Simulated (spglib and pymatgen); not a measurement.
Space group P4/nmm, origin choice 1 (No. 129); a = b = 7.145 Å, c = 7.400 Å, α = β = γ = 90.00°

| atom | site | symmetry | x | y | z |
|---|---|---|---|---|---|
| Ag | 8j | ..m | 0.2276 | 0.2724 | 0.2003 |
| Ag | 2c | 4mm | 0.0000 | 0.5000 | 0.4618 |
| Te | 2c | 4mm | 0.0000 | 0.5000 | 0.0054 |
| P | 2b | -4m2 | 0.5000 | 0.5000 | 0.5000 |
| O | 8i | .m. | 0.1804 | 0.0000 | 0.3805 |

Problem. Decompose the zone-centre vibrations into irreducible representations and say which are IR or Raman active.

Solution. Point group 4/mmm, 22 atoms in the primitive cell, 66 modes. Γ = 6A1g + 2A2g + 4B1g + 3B2g + 9Eg + 2A1u + 7A2u + 3B1u + 3B2u + 9Eu. Acoustic: A2u + Eu. IR active: 6A2u + 8Eu. Raman active: 6A1g + 4B1g + 3B2g + 9Eg. Silent: 2A2g + 2A1u + 3B1u + 3B2u. (Labels as in phonopy's character tables, standard setting.)

Coordinates from mp-1191803 of the Materials Project (computed, not measured). Worked out with spglib and pymatgen to 0.01 Å.
